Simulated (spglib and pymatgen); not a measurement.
NbCo2 in Fd-3m

```cif
data_Co16Nb8
_chemical_formula_sum 'Nb8 Co16'
_space_group_name_H-M_alt 'Fd-3m :1'
_space_group_IT_number 227
_space_group_name_Hall 'F 4d 2 3 -1d'
_cell_length_a 6.79168
_cell_length_b 6.79168
_cell_length_c 6.79168
_cell_angle_alpha 90.000
_cell_angle_beta 90.000
_cell_angle_gamma 90.000
loop_
_atom_site_label
_atom_site_type_symbol
_atom_site_symmetry_multiplicity
_atom_site_Wyckoff_symbol
_atom_site_fract_x
_atom_site_fract_y
_atom_site_fract_z
_atom_site_occupancy
Nb1 Nb 8 b 0.50000 0.50000 0.50000 1
Co1 Co 16 c 0.12500 0.12500 0.12500 1
```

### Question
Describe the stacking of atomic layers parallel to (001) and the surface mesh of an ideal cut.

### Answer
Surface mesh 4.802 Å × 4.802 Å, angle 90.0°, area 23.06 Å². The stacking repeats (up to a lateral shift) every 3.396 Å. Layers (atoms within 0.1 Å grouped), per mesh:

```
layer  height (Å)  atoms  gap to next (Å)
-----  ----------  -----  ---------------
1            0.00     Nb             0.85
2            0.85    Co2             0.85
3            1.70     Nb             0.85
4            2.55    Co2             0.85
```

The structure is the DFT-relaxed one (GGA, GGA+U or r2SCAN) of Materials Project entry mp-670. Analysis: spglib and pymatgen, 0.01 Å.
